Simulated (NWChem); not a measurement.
```tsv
	SMILES	formula	geometry optimised at
A	C#C[SiH2][SiH2]Cl	C2H5ClSi2	PBE0/def2-SVP
B	N[SiH2]C(F)(F)F	CH4F3NSi	PBE0/def2-SVP
C	[Li][CH3]	CH3Li	PBE0-D3(BJ)/def2-TZVP
D	[AlH2][GeH3]	AlGeH5	B3LYP/6-31G* (spherical d)
```

### Question
Rank by dipole moment, lowest first, as NWChem gives it at TPSS/6-311G**. Flexible species stand in one conformer each, which need not be the lowest.

### Answer
D (0.52 D), A (1.66 D), B (2.42 D), C (5.36 D)
